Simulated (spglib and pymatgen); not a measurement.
# Be3Rh: one structure

This cell was written in a non-standard basis with a shifted origin.

```yaml
crystal:
  lattice:
    - [-0.97974, -1.86748, 4.32180]
    - [-2.95077, -6.24075, 4.66068]
    - [3.41448, -1.53016, 0.11286]
  atoms:
    - { symbol: Be, position: [0.45229, 0.60255, 0.46807] }
    - { symbol: Be, position: [0.49136, 0.92286, 0.96807] }
    - { symbol: Be, position: [0.45229, 0.44240, 0.96807] }
    - { symbol: Be, position: [0.49136, 0.08302, 0.46807] }
    - { symbol: Be, position: [0.97182, 0.92286, 0.96807] }
    - { symbol: Be, position: [0.97182, 0.60255, 0.46807] }
    - { symbol: Rh, position: [0.97182, 0.42937, 0.96807] }
    - { symbol: Rh, position: [0.97182, 0.09604, 0.46807] }
```

### Question
Determine the space group and list the independent atoms.

### Answer
Hexagonal, point group 6/mmm, Pearson symbol hP8; the primitive cell holds 8 atoms. Sites, in one of the equivalent choices of origin:

Space group P6₃/mmc (No. 194); a = 4.809 Å, b = 4.809 Å, c = 3.743 Å, α = 90.00°, β = 90.00°, γ = 120.00°

```
atom  site  symmetry       x       y       z
----  ----  --------  ------  ------  ------
Be      6h       mm2  0.1602  0.3203  0.2500
Rh      2d      -6m2  0.6667  0.3333  0.2500
```

Structure: Materials Project mp-864894, relaxed with DFT. By spglib and pymatgen, symprec 0.01 Å.
